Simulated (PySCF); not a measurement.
Gas-phase reaction: AlI3 + 2 AlO → 3 AlI + 2 O

Energies from PySCF (xtb for GFN2), thermal terms from the rigid-rotor harmonic-oscillator model, ideal gas at 1 bar. Table values come from the NASA 1993 polynomials. † marks an energy on the PBE0/def2-TZVP geometry and frequencies; other levels use their own. Open shells (unrestricted): AlO (multiplicity 2), O (multiplicity 3); the rest are closed-shell singlets. GFN2 has no spin-polarisation term. Spin-orbit splitting is ignored; it lowers the true energy and changes the entropy of O. I: scalar-relativistic def2 core potential, no spin-orbit coupling. The table's entry may be an old estimate for AlI3, AlO, AlI (not checked at source).

```json
[
 {"level": "table", "ΔH°(298 K), kJ": "761.6"},
 {"level": "BLYP/def2-TZVP†", "ΔH°(298 K), kJ": "___"},
 {"level": "GFN2-xTB", "ΔH°(298 K), kJ": "1885.2"},
 {"level": "M06-2X/def2-TZVP†", "ΔH°(298 K), kJ": "___"},
 {"level": "PBE/def2-TZVP†", "ΔH°(298 K), kJ": "850.9"},
 {"level": "PBE0/def2-TZVP", "ΔH°(298 K), kJ": "745.6"},
 {"level": "r2SCAN/def2-TZVP†", "ΔH°(298 K), kJ": "837.8"},
 {"level": "LDA/def2-TZVP†", "ΔH°(298 K), kJ": "1016.6"},
 {"level": "ωB97M-V/def2-TZVP†", "ΔH°(298 K), kJ": "___"},
 {"level": "ωB97X-V/def2-TZVP†", "ΔH°(298 K), kJ": "___"}
]
```

**Question.** What belongs in the gaps?

**Answer.** 
- BLYP/def2-TZVP†, ΔH°(298 K), kJ: 810.3
- M06-2X/def2-TZVP†, ΔH°(298 K), kJ: 732.3
- ωB97M-V/def2-TZVP†, ΔH°(298 K), kJ: 734.5
- ωB97X-V/def2-TZVP†, ΔH°(298 K), kJ: 765.3
